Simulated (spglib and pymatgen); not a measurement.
Space group C2/m (No. 12); a = 4.6310 Å, b = 8.2973 Å, c = 12.0691 Å, α = γ = 90.00°, β = 94.41°

```
atom  site  symmetry       x       y       z
----  ----  --------  ------  ------  ------
Hf      4i         m  0.2398  0.5000  0.1160
Hf      4i         m  0.2101  0.0000  0.6171
Co      8j         1  0.0137  0.2502  0.2495
Co      8j         1  0.2271  0.1662  0.0773
Co      8j         1  0.3017  0.1675  0.4234
Co      4i         m  0.2640  0.0000  0.2512
```

Q: Expand the sites to the full conventional cell.

A: 36 atoms, in fractional coordinates:

```
atom       x       y       z
----  ------  ------  ------
Hf    0.2398  0.5000  0.1160
Hf    0.2602  0.0000  0.8840
Hf    0.7398  0.0000  0.1160
Hf    0.7602  0.5000  0.8840
Hf    0.2101  0.0000  0.6171
Hf    0.2899  0.5000  0.3829
Hf    0.7101  0.5000  0.6171
Hf    0.7899  0.0000  0.3829
Co    0.0137  0.2502  0.2495
Co    0.0137  0.7498  0.2495
Co    0.4863  0.2498  0.7505
Co    0.4863  0.7502  0.7505
Co    0.5137  0.2498  0.2495
Co    0.5137  0.7502  0.2495
Co    0.9863  0.2502  0.7505
Co    0.9863  0.7498  0.7505
Co    0.2271  0.1662  0.0773
Co    0.2271  0.8338  0.0773
Co    0.2729  0.3338  0.9227
Co    0.2729  0.6662  0.9227
Co    0.7271  0.3338  0.0773
Co    0.7271  0.6662  0.0773
Co    0.7729  0.1662  0.9227
Co    0.7729  0.8338  0.9227
Co    0.1983  0.3325  0.5766
Co    0.1983  0.6675  0.5766
Co    0.3017  0.1675  0.4234
Co    0.3017  0.8325  0.4234
Co    0.6983  0.1675  0.5766
Co    0.6983  0.8325  0.5766
Co    0.8017  0.3325  0.4234
Co    0.8017  0.6675  0.4234
Co    0.2360  0.5000  0.7488
Co    0.2640  0.0000  0.2512
Co    0.7360  0.0000  0.7488
Co    0.7640  0.5000  0.2512
```

Structure: Materials Project mp-1205422, relaxed with DFT. Worked out with spglib and pymatgen to 0.01 Å.
